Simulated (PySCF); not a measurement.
Gas-phase reaction: BCl2NH2 + BCl3 ⇌ 2 BH + 5 Cl + N

Computed with PySCF (xtb for GFN2) and rigid-rotor harmonic-oscillator thermochemistry at 1 bar. † marks an energy on the PBE0/def2-TZVP geometry and frequencies; other levels use their own. MP2 and CCSD(T) freeze the core. Open shells (unrestricted): Cl (multiplicity 2, electronic degeneracy 6), N (multiplicity 4); the rest are closed-shell singlets. GFN2 has no spin-polarisation term. Spin-orbit splitting is ignored; it lowers the true energy and changes the entropy of Cl. BCl2NH2: computed as isolated molecules; such fragments, hydroxides, amides, oligomers or adducts are transient or little studied in the gas. MP2 isn't extrapolated to the basis-set limit; its ΔH°(298 K) is 2794.6 kJ in def2-SVP and 2877.5 kJ in def2-TZVPP. CCSD(T) isn't extrapolated to the basis-set limit; its ΔH°(298 K) is 2632.1 kJ in def2-SVP and 2687.2 kJ in def2-TZVPP. The harmonic model lacks anharmonicity and excited electronic states, which grow with temperature; levels with a mode under 35 cm⁻¹ are left out. Internal rotation in BCl2NH2 is treated as a harmonic vibration of one conformer, which makes the entropy rough.

```tsv
level	ΔE electronic, kJ	ΔH°(298 K), kJ	ΔS°(298 K), J/K	ΔG°(1600 K), kJ
CCSD(T)/def2-TZVPP†	2743	2687	754	1452
GFN2-xTB	3125	3083	743	1874
M06-2X/def2-TZVP†	2881	2825	754	1590
MP2/def2-SVP†	2851	2795	754	1560
MP2/def2-TZVPP†	2933	2877	754	1642
PBE/def2-SVP	3052	2998	752	1768
PBE/def2-TZVP†	2991	2935	754	1700
PBE0/def2-SVP†	2973	2917	754	1682
LDA/def2-TZVP†	3406	3350	754	2115
ωB97X-V/def2-TZVP†	2883	2827	754	1592
```
ΔH° is lowest at CCSD(T)/def2-TZVPP† and highest at LDA/def2-TZVP†. No reference value is set beside these.
